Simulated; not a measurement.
Tb (SMILES [Tb]), sextet (core potentials on Tb); PBE0/def2-SVP.

Here is a job for the program.
Input for the program:
```yaml
crystal:
  periodic: [false, false, false]
  atoms:
    - {symbol: Tb, position_ang: [0.00000000, 0.00000000, 0.00000000]}
basis:
  gaussian:
    orbitals: def2-SVP
hamiltonian:
  xc: pbe0
magnetization: {spin_polarized: true, initial_magnetization: 5}
```

The log (banner, timings and long lists left out):

```
Functional definition: PBE0
basis functions trapped inside cores are left out: 1
573 factors; integrals over basis functions are off by at most 1.8e-4 eV
mean field evaluation 1: about -22402.7660 eV, gradient 2.6e1 eV
mean field evaluation 2: about -22356.9399 eV, gradient 1.6e2 eV
mean field evaluation 4: about -22403.5200 eV, gradient 1.5e1 eV
mean field evaluation 8: about -22405.5473 eV, gradient 9.5e-1 eV
mean field evaluation 16: about -22405.5789 eV, gradient 5.6e-2 eV
mean field evaluation 32: about -22405.7264 eV, gradient 1.2e-1 eV
mean field evaluation 64: about -22405.7171 eV, gradient 2.4e-6 eV
mean field evaluation 96: about -22405.7266 eV, gradient 6.6e-3 eV
mean field -22405.72659844 eV, -823.3952653455 hartree, gradient 8.3e-6 eV, S^2 8.755849; 7 other end points of the search recorded, 0 dependent functions left out
reference -22405.72661774 eV, -823.3952660550 hartree; 21, 16 occupied and 56, 61 virtual orbitals, 573 factors
Total energy: -22405.72661774 eV, -823.3952660550 hartree
```
